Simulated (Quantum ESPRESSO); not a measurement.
# Input and output of a self-consistent single point for AlAg₃ (P1, 20 atoms in the cell) (Quantum ESPRESSO)

Computed with LDA (PZ), PSlibrary ultrasoft (LDA) pseudopotentials (plane waves; Quantum ESPRESSO).

Input as run:

```fortran
&CONTROL
   calculation = 'scf'
   outdir = './tmp/'
   pseudo_dir = './'
   tprnfor = .true.
   tstress = .true.
/
&SYSTEM
   ibrav = 0
   nat = 20
   ntyp = 2
   ecutwfc = 50
   ecutrho = 300
   occupations = 'smearing'
   smearing = 'mp'
   degauss = 0.0147
/
&ELECTRONS
   conv_thr = 1.0d-10
/
ATOMIC_SPECIES
Al    26.9815  Al.pz-n-rrkjus_psl.1.0.0.UPF
Ag   107.8682  Ag.pz-n-rrkjus_psl.1.0.0.UPF
ATOMIC_POSITIONS {crystal}
Al    0.68871500    0.67094400    0.69412500
Al    0.31574900    0.19785400    0.81505900
Al    0.78812000    0.30857600    0.18772400
Al    0.19165600    0.79833900    0.32198500
Al    0.04935200    0.07259600    0.04833400
Ag    0.20572200    0.43683300    0.13136700
Ag    0.10636100    0.20786000    0.43733600
Ag    0.44703600    0.11558600    0.18127800
Ag    0.82056900    0.96622500    0.36673900
Ag    0.35216400    0.79996000    0.97693300
Ag    0.96255700    0.37267100    0.79305700
Ag    0.89682700    0.69464000    0.03890900
Ag    0.04946200    0.90073100    0.68768100
Ag    0.68413900    0.03637500    0.86729200
Ag    0.54686600    0.64752800    0.30510500
Ag    0.30205000    0.53822000    0.62940600
Ag    0.62083800    0.30837600    0.55438400
Ag    0.93810300    0.56682400    0.44682800
Ag    0.45558300    0.92827300    0.57925600
Ag    0.57814300    0.43160300    0.93721700
K_POINTS {automatic}
3 3 3  0 0 0
CELL_PARAMETERS {angstrom}
   4.92234500     2.84191700     3.99358700
  -4.92234500     2.84191700     3.99358700
   0.00000000    -5.68383400     3.99358700
```

Output, abridged:

```
     file Ag.pz-n-rrkjus_psl.1.0.0.UPF: wavefunction(s)  5S renormalized
     G-vector sticks info
     --------------------
     sticks:   dense  smooth     PW     G-vecs:    dense   smooth      PW
     Sum        4121    2741    749               198473   108105   15227

     bravais-lattice index     =            0
     lattice parameter (alat)  =      13.1271  a.u.
     unit-cell volume          =    2262.0096 (a.u.)^3
     number of atoms/cell      =           20
     number of atomic types    =            2
     number of electrons       =       180.00
     number of Kohn-Sham states=          108
     kinetic-energy cutoff     =      50.0000  Ry
     charge density cutoff     =     300.0000  Ry
     scf convergence threshold =      1.0E-10
     mixing beta               =       0.7000
     number of iterations used =            8  plain     mixing
     Exchange-correlation= LDA
                           (   1   1   0   0   0   0   0)

     crystal axes: (cart. coord. in units of alat)
               a(1) = (   0.708602   0.409111   0.574901 )
               a(2) = (  -0.708602   0.409111   0.574901 )
               a(3) = (   0.000000  -0.818223   0.574901 )

     reciprocal axes: (cart. coord. in units 2 pi/alat)
               b(1) = (  0.705615  0.407387  0.579810 )
               b(2) = ( -0.705615  0.407387  0.579810 )
               b(3) = (  0.000000 -0.814774  0.579810 )

     ./Al.pz-n-rrkjus_psl.1.0.0.UPF
     Pseudo is Ultrasoft + core correction, Zval =  3.0
     Using radial grid of 1135 points,  6 beta functions with:
     Q(r) pseudized with 0 coefficients

     ./Ag.pz-n-rrkjus_psl.1.0.0.UPF
     Pseudo is Ultrasoft + core correction, Zval = 11.0
     Using radial grid of 1237 points,  6 beta functions with:
     Q(r) pseudized with 0 coefficients

     atomic species   valence    mass     pseudopotential
     Al                3.00    26.98150     Al( 1.00)
   [... lines left out ...]
        k(    2) = (   0.0000000  -0.2715914   0.1932699), wk =   0.1481481
        k(    3) = (  -0.2352050  -0.1357957   0.3865398), wk =   0.1481481
        k(    4) = (  -0.2352050   0.4073870  -0.0000000), wk =   0.1481481
        k(    5) = (   0.0000000   0.0000000   0.5798097), wk =   0.1481481
        k(    6) = (   0.0000000   0.5431827   0.1932699), wk =   0.1481481
        k(    7) = (   0.2352050   0.1357957   0.1932699), wk =   0.1481481
        k(    8) = (  -0.2352050   0.1357957   0.1932699), wk =   0.1481481
        k(    9) = (  -0.2352050   0.1357957  -0.3865398), wk =   0.1481481
        k(   10) = (   0.0000000   0.2715914   0.3865398), wk =   0.1481481
        k(   11) = (  -0.2352050  -0.4073870   0.0000000), wk =   0.1481481
        k(   12) = (   0.4704100  -0.0000000  -0.0000000), wk =   0.1481481
        k(   13) = (  -0.4704100  -0.2715914   0.1932699), wk =   0.1481481
        k(   14) = (   0.4704100  -0.2715914   0.1932699), wk =   0.1481481

     Dense  grid:   198473 G-vectors     FFT dimensions: (  75,  75,  75)

     Smooth grid:   108105 G-vectors     FFT dimensions: (  60,  60,  60)

     Initial potential from superposition of free atoms

     starting charge     179.9856, renormalised to     180.0000
     Self-consistent Calculation

     iteration #  1     ecut=    50.00 Ry     beta= 0.70
     Davidson diagonalization with overlap
     ethr =  1.00E-02,  avg # of iterations =  3.9

     Threshold (ethr) on eigenvalues was too large:
     Diagonalizing with lowered threshold

     Davidson diagonalization with overlap
     c_bands:  1 eigenvalues not converged
     c_bands:  1 eigenvalues not converged
     c_bands:  1 eigenvalues not converged
     c_bands:  2 eigenvalues not converged
     c_bands:  1 eigenvalues not converged
     c_bands:  1 eigenvalues not converged
     ethr =  5.23E-05,  avg # of iterations = 14.3

     total energy              =   -1288.65117721 Ry
     estimated scf accuracy    <       0.28372480 Ry

     iteration #  2     ecut=    50.00 Ry     beta= 0.70
     Davidson diagonalization with overlap
     ethr =  1.58E-04,  avg # of iterations =  2.6

     total energy              =   -1288.68437092 Ry
     estimated scf accuracy    <       0.35349491 Ry

     iteration #  3     ecut=    50.00 Ry     beta= 0.70
     Davidson diagonalization with overlap
     ethr =  1.58E-04,  avg # of iterations =  2.0

     total energy              =   -1288.75036502 Ry
     estimated scf accuracy    <       0.05037861 Ry

   [... 11 blocks of this kind left out ...]

     iteration # 15     ecut=    50.00 Ry     beta= 0.70
     Davidson diagonalization with overlap
     ethr =  1.55E-13,  avg # of iterations =  3.6

     total energy              =   -1288.76542884 Ry
     estimated scf accuracy    <          1.6E-10 Ry

     iteration # 16     ecut=    50.00 Ry     beta= 0.70
     Davidson diagonalization with overlap
     ethr =  1.00E-13,  avg # of iterations =  2.0
     End of self-consistent calculation

          k = 0.0000 0.0000 0.0000 ( 13481 PWs)   bands (ev):

     2.2055   4.0059   4.1927   4.2610   4.6458   5.0242   5.1022   5.2220
     5.2618   5.2882   5.3556   5.3603   5.4411   5.4896   5.4975   5.5015
     5.6039   5.6700   5.6953   5.7132   5.7734   5.8075   5.8148   5.8529
     5.9175   5.9457   5.9717   6.0020   6.0334   6.1053   6.1459   6.2396
     6.2443   6.3141   6.3831   6.4617   6.5047   6.5223   6.5445   6.5710
     6.6200   6.7039   6.7365   6.7689   6.7902   6.8361   6.8598   6.8882
     6.9374   6.9917   7.0323   7.0721   7.0942   7.1431   7.1504   7.1909
     7.2349   7.2755   7.3700   7.3997   7.4214   7.4607   7.4771   7.4971
     7.5814   7.6210   7.6558   7.6579   7.6976   7.7171   7.7551   7.8022
     7.8303   7.9296   8.0468   8.0677   8.1998   8.2518   8.2962   8.3629
     8.4222   8.4659  10.0484  10.2137  10.2387  10.3003  10.5301  10.6126
    10.6698  10.7860  10.8772  11.6140  11.7905  11.8266  13.6910  13.7855
    13.8028  14.1169  14.2127  14.2578  14.4425  14.9391  17.1193  17.2061
    17.5460  17.6001  17.7966  17.8965

          k = 0.0000-0.2716 0.1933 ( 13501 PWs)   bands (ev):

     2.5259   3.4777   4.1260   4.2358   4.7735   5.0453   5.1095   5.1702
     5.1886   5.3281   5.3407   5.4225   5.4516   5.4820   5.5161   5.5357
     5.6069   5.6343   5.6707   5.7090   5.7513   5.7754   5.8187   5.8601
     5.9247   5.9679   6.0343   6.0661   6.1240   6.1364   6.1825   6.1971
     6.2533   6.3012   6.3412   6.3838   6.4475   6.4679   6.5079   6.5871
     6.6241   6.6481   6.6901   6.7083   6.7753   6.7882   6.8644   6.8880
     6.9248   6.9982   7.0277   7.0440   7.0887   7.1716   7.2041   7.2658
     7.2932   7.3157   7.3583   7.3863   7.4499   7.4650   7.5181   7.5404
     7.5816   7.6177   7.6513   7.6932   7.7165   7.7889   7.8012   7.8464
     7.8786   7.9473   7.9837   8.0121   8.1552   8.1930   8.2531   8.4870
     8.6307   9.0200   9.0621   9.3003   9.6140   9.9416  10.5865  10.6318
    10.8256  11.1905  11.8800  12.2405  12.4267  12.7196  12.9085  13.4473
    13.7648  14.0486  14.4914  15.5651  15.7814  16.0460  16.1490  16.4755
   [... lines left out ...]
     the Fermi energy is    11.6485 ev
!    total energy              =   -1288.76542884 Ry
   [... lines left out ...]
     atom    8 type  2   force =    -0.00478906   -0.02471074    0.02694539
     atom    9 type  2   force =    -0.01299808   -0.00936642   -0.03683011
     atom   10 type  2   force =     0.00824388    0.00692144   -0.02736203
     atom   11 type  2   force =     0.01009760   -0.01346871   -0.00074591
     atom   12 type  2   force =    -0.01194030    0.00228874    0.00491468
     atom   13 type  2   force =     0.00754440   -0.02318734    0.00625139
     atom   14 type  2   force =     0.02836942    0.00040221    0.02724259
     atom   15 type  2   force =     0.01370883    0.00689287   -0.00801959
     atom   16 type  2   force =    -0.01028998   -0.00139023    0.00476138
     atom   17 type  2   force =     0.01639025    0.01552072   -0.01912335
     atom   18 type  2   force =    -0.00877582    0.01332992   -0.01724011
     atom   19 type  2   force =    -0.02702005    0.01325961   -0.02600252
     atom   20 type  2   force =    -0.03042679   -0.00883988   -0.00124784

     Total force =     0.125772     Total SCF correction =     0.000023

          total   stress  (Ry/bohr**3)                   (kbar)     P=      -63.64
  -0.00045599  -0.00003336   0.00001098          -67.08       -4.91        1.62
  -0.00003336  -0.00039745   0.00000891           -4.91      -58.47        1.31
   0.00001098   0.00000891  -0.00044432            1.62        1.31      -65.36

   JOB DONE.
```

The run converged in 16 iterations.

The starting cell comes from a database of computed structures (which also holds hypothetical and non-ambient phases and stackings), without a prior relaxation at this level. Its atoms were displaced at random from the sites of space group no. 146. With a pressure of about -6 GPa the cell is away from its equilibrium volume at this level. Forces in this geometry exceed 1 eV/Å.

Cost on one core of a shared machine: roughly 20 min.
